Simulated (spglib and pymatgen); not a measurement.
```cif
data_Ho2Pt4Si4
_chemical_formula_sum 'Ho2 Si4 Pt4'
_space_group_name_H-M_alt 'P4/nmm :1'
_space_group_IT_number 129
_space_group_name_Hall 'P 4ab 2ab -1ab'
_cell_length_a 4.14150
_cell_length_b 4.14150
_cell_length_c 9.91303
_cell_angle_alpha 90.000
_cell_angle_beta 90.000
_cell_angle_gamma 90.000
loop_
_space_group_symop_operation_xyz
  'x, y, z'
  '-y+1/2, x+1/2, z'
  '-x, -y, z'
  'y+1/2, -x+1/2, z'
  'x+1/2, -y+1/2, -z'
  '-y, -x, -z'
  '-x+1/2, y+1/2, -z'
  'y, x, -z'
  '-x+1/2, -y+1/2, -z'
  'y, -x, -z'
  'x+1/2, y+1/2, -z'
  '-y, x, -z'
  '-x, y, z'
  'y+1/2, x+1/2, z'
  'x, -y, z'
  '-y+1/2, -x+1/2, z'
loop_
_atom_site_label
_atom_site_type_symbol
_atom_site_symmetry_multiplicity
_atom_site_Wyckoff_symbol
_atom_site_fract_x
_atom_site_fract_y
_atom_site_fract_z
_atom_site_occupancy
Ho1 Ho 2 c 0.50000 0.00000 0.25324 1
Si1 Si 2 c 0.00000 0.50000 0.13538 1
Si2 Si 2 b 0.50000 0.50000 0.50000 1
Pt1 Pt 2 c 0.00000 0.50000 0.37462 1
Pt2 Pt 2 a 0.00000 0.00000 0.00000 1
```

Problem. Describe the stacking of atomic layers parallel to (110) and the surface mesh of an ideal cut.

Solution. Surface mesh 5.857 Å × 9.913 Å, angle 90.0°, area 58.06 Å². The stacking repeats (up to a lateral shift) every 2.928 Å. Layers (atoms within 0.1 Å grouped), per mesh:

| layer | height (Å) | atoms | gap to next (Å) |
|---|---|---|---|
| 1 | 0.00 | Ho2 Pt2 Si2 | 1.46 |
| 2 | 1.46 | Pt2 Si2 | 1.46 |

The structure is the DFT-relaxed one (GGA, GGA+U or r2SCAN) of Materials Project entry mp-16377. (spglib and pymatgen; tolerance 0.01 Å.)
